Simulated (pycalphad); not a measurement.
Source of the numbers: pycalphad with the COST 507 light-alloy database (1999); pressure 1 atm. These are 1990s assessments: newer ones move some temperatures and phases. Diffusion is slow at the low end, where real alloys seldom reach equilibrium.

Molar enthalpy of Mg-0.61Cu-4.06Al (at.%) in equilibrium (SER reference):

```
T (K)  H (kJ/mol)                     phases
-----  ----------  -------------------------
1050        30.03                     LIQUID
1010        28.66                     LIQUID
970         27.29                     LIQUID
930         25.93                     LIQUID
910         25.25                     LIQUID
890         22.74            LIQUID + HCP_A3
850         17.11            HCP_A3 + LIQUID
810         15.04            HCP_A3 + LIQUID
770         13.02         HCP_A3 + LAVES_C15
750         12.36         HCP_A3 + LAVES_C36
730         11.76         HCP_A3 + LAVES_C36
690         10.57         HCP_A3 + LAVES_C36
650          9.41         HCP_A3 + LAVES_C36
610          8.10            HCP_A3 + QPHASE
570          6.98            HCP_A3 + QPHASE
530          5.87            HCP_A3 + QPHASE
490          4.73      HCP_A3 + QPHASE + TAU
450          3.53               HCP_A3 + TAU
410          2.42               HCP_A3 + TAU
370          1.33  HCP_A3 + TAU + ALMG_GAMMA
```

Cooling from 910 K to 770 K, across the freezing range, releases 12.2 kJ/mol, or 496 J/g. The slope is 34 J/(mol K) in the liquid and 33 J/(mol K) just below the solidus, where it includes any heat of precipitation. Liquidus 896 K, solidus 774 K. Changes were sought between steps of 20 K, so a narrower field can be missed.

Database names, with the compositions (at.%) that they take in these runs: LAVES_C15: Cu 36 Mg 34 Al 31; LAVES_C36: Al 35-37 Mg 33 Cu 30-32; QPHASE: Al 44 Mg 37 Cu 19; TAU: Al 48-50 Mg 40 Cu 10-12; ALMG_GAMMA: Mg 59 Al 41. HCP_A3 is hcp.
